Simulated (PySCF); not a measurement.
Gas-phase reaction: 2 H2CSiH2 + C6H6 → 2 H3SiCCH + C4H6 (butadiene)

Computed with PySCF and rigid-rotor harmonic-oscillator thermochemistry at 1 bar. † marks an energy on the PBE0/def2-TZVP geometry and frequencies. MP2 freezes the core. All species are closed-shell singlets. B3LYP is the form with VWN-RPA correlation. H2CSiH2: computed as isolated molecules; such fragments, hydroxides, amides, oligomers or adducts are transient or little studied in the gas. MP2 isn't extrapolated to the basis-set limit; its ΔH°(298 K) is 138.6 kJ in def2-SVP and 127.4 kJ in def2-TZVPP. The harmonic model lacks anharmonicity and excited electronic states, which grow with temperature; levels with a mode under 35 cm⁻¹ are left out. Internal rotation in C4H6 (butadiene) is treated as a harmonic vibration of one conformer, which makes the entropy rough.

ΔH° and ΔS° at 298 K: B3LYP/def2-TZVP† 116 kJ, 54 J/K; BLYP/def2-TZVP† 108 kJ, 54 J/K; M06-2X/def2-TZVP† 117 kJ, 54 J/K; MP2/def2-SVP† 139 kJ, 54 J/K; PBE/def2-TZVP† 165 kJ, 54 J/K; PBE0/def2-SVP† 196 kJ, 54 J/K.

Problem. With the heat capacities included, give log10 K (1 bar) at 800, 1000, 1600, 1800, 2000 K from B3LYP/def2-TZVP†, BLYP/def2-TZVP†, M06-2X/def2-TZVP†, MP2/def2-SVP†, PBE/def2-TZVP†, PBE0/def2-SVP†.

Solution. 
```tsv
T (K)	B3LYP/def2-TZVP†	BLYP/def2-TZVP†	M06-2X/def2-TZVP†	MP2/def2-SVP†	PBE/def2-TZVP†	PBE0/def2-SVP†
800	-4.4	-3.9	-4.4	-5.9	-7.6	-9.6
1000	-2.8	-2.4	-2.8	-4.0	-5.3	-6.9
1600	-0.3	-0.1	-0.4	-1.1	-1.9	-2.9
1800	0.1	0.4	0.1	-0.5	-1.3	-2.2
2000	0.5	0.7	0.5	-0.1	-0.8	-1.6
```
